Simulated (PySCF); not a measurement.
Gas-phase reaction: 2 SiO + SiF4 = 2 SiOF2 + Si

Energies from PySCF, thermal terms from the rigid-rotor harmonic-oscillator model, ideal gas at 1 bar. † marks an energy on the PBE0/def2-TZVP geometry and frequencies; other levels use their own. MP2 freezes the core. 6-31G* has spherical d functions here. Open shells (unrestricted): Si (multiplicity 3); the rest are closed-shell singlets. Spin-orbit splitting is ignored; it lowers the true energy and changes the entropy of Si. B3LYP is the form with VWN-RPA correlation. SiOF2: computed as isolated molecules; such fragments, hydroxides, amides, oligomers or adducts are transient or little studied in the gas. MP2 isn't extrapolated to the basis-set limit.

```
level               ΔH°(298 K), kJ
------------------  --------------
B3LYP/def2-TZVP†               [?]
HF/6-31G*                      [?]
HF/def2-TZVP†                  [?]
MP2/def2-TZVPP†                441
PBE0/def2-QZVP†                [?]
PBE0/def2-TZVP                 416
r2SCAN/def2-TZVP†              413
ωB97M-V/def2-TZVP†             462
```

Q: What belongs in the gaps?

A: 
- B3LYP/def2-TZVP†, ΔH°(298 K), kJ: 439
- HF/6-31G*, ΔH°(298 K), kJ: 367
- HF/def2-TZVP†, ΔH°(298 K), kJ: 356
- PBE0/def2-QZVP†, ΔH°(298 K), kJ: 418
